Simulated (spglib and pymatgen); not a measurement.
Gd(Tl3Te2)3: a form to analyse

An unreduced description of a crystal follows.

```
Gd(Tl3Te2)3
1.0
   -6.38203    -0.96306     6.34438
   -1.65065    -8.02360     3.84787
   15.18411     0.57304    -4.27555
Gd Te Tl
1 6 9
Direct
  0.03178   0.15641   0.05604
  0.65541   0.83402   0.20666
  0.79592   0.39227   0.82018
  0.52594   0.30703   0.37843
  0.40815   0.47880   0.90542
  0.26764   0.92055   0.29190
  0.53762   0.00579   0.73365
  0.53178   0.65641   0.55604
  0.06475   0.84306   0.57524
  0.82050   0.67561   0.05061
  0.24306   0.63721   0.06147
  0.31759   0.15098   0.85562
  0.99881   0.46976   0.53684
  0.13928   0.35683   0.36939
  0.74597   0.16184   0.25646
  0.92428   0.95599   0.74269
```

Q: Reduce this cell to its standard setting and name the space group.

A: Tetragonal, point group 4/m, Pearson symbol tI32; the primitive cell holds 16 atoms. Sites, in one of the equivalent choices of origin:

Space group I4/m (No. 87); a = b = 8.858 Å, c = 13.065 Å, α = β = γ = 90.00°

```tsv
atom	site	symmetry	x	y	z
Gd	2a	4/m..	0.0000	0.0000	0.0000
Tl	2b	4/m..	0.0000	0.0000	0.5000
Tl	16i	1	0.1540	0.3598	0.1594
Te	4e	4..	0.0000	0.0000	0.2359
Te	8h	m..	0.3224	0.1506	0.0000
```

The structure is the DFT-relaxed one (GGA, GGA+U or r2SCAN) of Materials Project entry mp-1188567. Worked out with spglib and pymatgen to 0.01 Å.
